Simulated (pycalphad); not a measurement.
# Effect of Mn content in Mg-Al-Mn

All values are pycalphad results on the COST 507 light-alloy database (1999) (1 atm), not direct measurements. These are 1990s assessments: newer ones move some temperatures and phases. Amounts are mole fractions of atoms.

```json
[
 {"alloy": "Mg-14.32Al-0.21Mn (at.%)", "liquidus (K)": "954", "first solid": "AL8MN5_D810", "solidus (K)": "709", "phases at 610 K": "HCP_A3 0.80, ALMG_GAMMA 0.19, AL4MN 0.01"},
 {"alloy": "Mg-14.32Al-0.28Mn (at.%)", "liquidus (K)": "981", "first solid": "AL8MN5_D810", "solidus (K)": "709", "phases at 610 K": "HCP_A3 0.81, ALMG_GAMMA 0.18, AL4MN 0.01"},
 {"alloy": "Mg-14.32Al-0.56Mn (at.%)", "liquidus (K)": "1054", "first solid": "AL8MN5_D810", "solidus (K)": "709", "phases at 610 K": "HCP_A3 0.82, ALMG_GAMMA 0.15, AL4MN 0.03"},
 {"alloy": "Mg-14.32Al-0.84Mn (at.%)", "liquidus (K)": "[?]", "first solid": "AL8MN5_D810", "solidus (K)": "709", "phases at 610 K": "[?]"}
]
```

Problem. Complete the blanks.

Solution. 
- Mg-14.32Al-0.84Mn (at.%), liquidus (K): 1101
- Mg-14.32Al-0.84Mn (at.%), phases at 610 K: HCP_A3 0.84, ALMG_GAMMA 0.12, AL4MN 0.04

Database names, with the compositions (at.%) that they take in these runs: AL8MN5_D810: Al 51-57 Mn 43-49; ALMG_GAMMA: Mg 59 Al 40; AL4MN: Al 80 Mn 20. HCP_A3 is hcp.
